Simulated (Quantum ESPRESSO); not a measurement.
**Convergence test for CdO (Fm-3m, 2 atoms in the cell)**

```
CELL_PARAMETERS angstrom
      0.00000     2.33998     2.33998
      2.33998     0.00000     2.33998
      2.33998     2.33998     0.00000
ATOMIC_POSITIONS crystal
  Cd 0.00000 0.00000 0.00000
  O  0.50000 0.50000 0.50000
```

Computed with PBEsol, PseudoDojo standard norm-conserving (PBESOL) pseudopotentials (plane waves; Quantum ESPRESSO).

The starting cell comes from a database of computed structures (which also holds hypothetical and non-ambient phases and stackings), without a prior relaxation at this level. Its lattice was rescaled by a random factor within 2.5 % of one. The run gives no clean gap (levels at the Fermi energy touch, overlap or are partly filled at this smearing), which alone does not show that the compound is a metal.

Held fixed: ecutwfc = 105 Ry; occupations = smearing; smearing = marzari-vanderbilt; degauss = 0.0036749 Ry; potentials = {Cd: Cd.upf, O: O.upf}; K_POINTS = automatic 8 8 8 0 0 0; conv_thr = 1e-09 Ry; mixing_beta = 0.4.

ΔF is the free energy per atom less that of the last row (1680 Ry).

| ecutrho | ΔF (meV/atom) | pressure (GPa) |
|---|---|---|
| 210 Ry | -2.0 | 1.31 |
| 315 Ry | 0.00 | 1.04 |
| 420 Ry | 0.00 | 1.04 |
| 525 Ry | 0.00 | 1.04 |
| 630 Ry | 0.00 | 1.04 |
| 840 Ry | 0.00 | 1.04 |
| 1050 Ry | 0.00 | 1.04 |
| 1260 Ry | 0.00 | 1.04 |
| 1680 Ry | 0.00 | 1.04 |

Energy within 0.5 meV/atom of the last row: from ecutrho = 315 Ry on; the one before it is off by 2.0 meV/atom.

Pressure within 0.1 GPa of the last row: from ecutrho = 315 Ry on; the one before it is off by 0.27 GPa. The value it settles on is 1.04 GPa at this level of theory and with the other settings as held.
